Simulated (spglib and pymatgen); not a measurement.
**LaIr₅: a form to analyse**

LaIr5: hexagonal, a = 5.3907 Å, b = 5.3907 Å, c = 4.3310 Å, α = 90.00°, β = 90.00°, γ = 120.00°.

Give the spacings of the planes (3 0 -1) and (133) and the angle between them.

d(3 0 -1) = 1.465 Å, d(133) = 0.964 Å, angle between normals 74.9°; both lie in the zone [3 -10 9].

Give the spacings of the planes (2 -1 0) and (-2 2 1) and the angle between them.

d(2 -1 0) = 2.695 Å, d(-2 2 1) = 2.055 Å, angle between normals 139.7°; both lie in the zone [-1 -2 2].

Compute d for (2 -1 1) and (3 -1 2) and their interplanar angle.

d(2 -1 1) = 2.288 Å, d(3 -1 2) = 1.368 Å, angle between normals 11.5°; both lie in the zone [-1 -1 1].

Structure: Materials Project mp-1384, relaxed with DFT. (spglib and pymatgen; tolerance 0.01 Å.)
